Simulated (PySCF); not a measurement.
Gas-phase reaction: ZrO2 + 2 NH + 2 Cl ⇌ ZrCl2(OH)2 + 2 N

Method: PySCF energies plus ideal-gas RRHO corrections (1 bar). † marks an energy on the PBE0/def2-TZVP geometry and frequencies. MP2 and CCSD(T) freeze the core. Open shells (unrestricted): NH (multiplicity 3), Cl (multiplicity 2), N (multiplicity 4); the rest are closed-shell singlets. Spin-orbit splitting is ignored; it lowers the true energy and changes the entropy of Cl. Zr: scalar-relativistic def2 core potential, no spin-orbit coupling. ZrCl2(OH)2: computed as isolated molecules; such fragments, hydroxides, amides, oligomers or adducts are transient or little studied in the gas. MP2 isn't extrapolated to the basis-set limit. CCSD(T) isn't extrapolated to the basis-set limit. Warning, large T1 diagnostic: ZrO2 (CCSD(T)/def2-TZVPP†).

```json
[
 {"level": "BLYP/def2-TZVP†", "ΔH°(298 K), kJ": "-735"},
 {"level": "CCSD(T)/def2-TZVPP†", "ΔH°(298 K), kJ": "(withheld)"},
 {"level": "MP2/def2-SVP†", "ΔH°(298 K), kJ": "-878"},
 {"level": "PBE0/def2-QZVP†", "ΔH°(298 K), kJ": "(withheld)"},
 {"level": "PBE0/def2-SVP†", "ΔH°(298 K), kJ": "(withheld)"},
 {"level": "ωB97M-V/def2-TZVP†", "ΔH°(298 K), kJ": "-887"}
]
```

**Question.** What belongs in the gaps?

**Answer.** 
- CCSD(T)/def2-TZVPP†, ΔH°(298 K), kJ: -884
- PBE0/def2-QZVP†, ΔH°(298 K), kJ: -841
- PBE0/def2-SVP†, ΔH°(298 K), kJ: -878
